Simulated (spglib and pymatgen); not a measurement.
# K2GeAs2 structure problem

```
CELL_PARAMETERS angstrom
     -3.51444     6.70662     3.28626
      3.51444    -6.70662     3.28626
      3.51444     6.70662    -3.28626
ATOMIC_POSITIONS crystal
  K  0.64224 0.66625 0.30849
  K  0.35776 0.33375 0.69151
  K  0.85776 0.16625 0.02401
  K  0.14224 0.83375 0.97599
  Ge 0.25000 0.75000 0.50000
  Ge 0.75000 0.25000 0.50000
  As 0.89717 0.67196 0.56913
  As 0.10283 0.32804 0.43087
  As 0.60283 0.17196 0.77479
  As 0.39717 0.82804 0.22521
```

Problem. Write the same structure as an XYZ file.

Solution. 
```xyz
10
Lattice="-3.5144 6.7066 3.2863 3.5144 -6.7066 3.2863 3.5144 6.7066 -3.2863" Properties=species:S:1:pos:R:3 pbc="T T T"
K      1.1686     1.9079     3.2863
K      2.3459     4.7987     0.0000
K     -2.3459     4.7987     3.2863
K      5.8603     1.9079     0.0000
Ge     3.5144     0.0000     1.6431
Ge     0.0000     6.7066     1.6431
As     1.2087     5.3273     3.2863
As     2.3058     1.3793     0.0000
As     1.2087     8.0859     0.0000
As     2.3058    -1.3793     3.2863
```

Coordinates from mp-8930 of the Materials Project (computed, not measured). (spglib and pymatgen; tolerance 0.01 Å.)
